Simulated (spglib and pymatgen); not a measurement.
```cif
data_Cu4In2Yb4
_chemical_formula_sum 'Yb4 In2 Cu4'
_space_group_name_H-M_alt 'P4/mbm'
_space_group_IT_number 127
_space_group_name_Hall '-P 4 2ab'
_cell_length_a 7.51486
_cell_length_b 7.51486
_cell_length_c 3.73790
_cell_angle_alpha 90.000
_cell_angle_beta 90.000
_cell_angle_gamma 90.000
loop_
_atom_site_label
_atom_site_type_symbol
_atom_site_symmetry_multiplicity
_atom_site_Wyckoff_symbol
_atom_site_fract_x
_atom_site_fract_y
_atom_site_fract_z
_atom_site_occupancy
Yb1 Yb 4 h 0.17691 0.32309 0.50000 1
In1 In 2 a 0.00000 0.00000 0.00000 1
Cu1 Cu 4 g 0.38300 0.11700 0.00000 1
```

### Question
Do the factor-group analysis of the Γ-point phonons.

### Answer
Point group 4/mmm, 10 atoms in the primitive cell, 30 modes. Γ = 2A1g + 2A2g + 2B1g + 2B2g + 2Eg + A1u + 3A2u + 2B1u + 6Eu. Acoustic: A2u + Eu. IR active: 2A2u + 5Eu. Raman active: 2A1g + 2B1g + 2B2g + 2Eg. Silent: 2A2g + A1u + 2B1u. (Labels as in phonopy's character tables, standard setting.)

The structure is the DFT-relaxed one (GGA, GGA+U or r2SCAN) of Materials Project entry mp-21500. (spglib and pymatgen; tolerance 0.01 Å.)
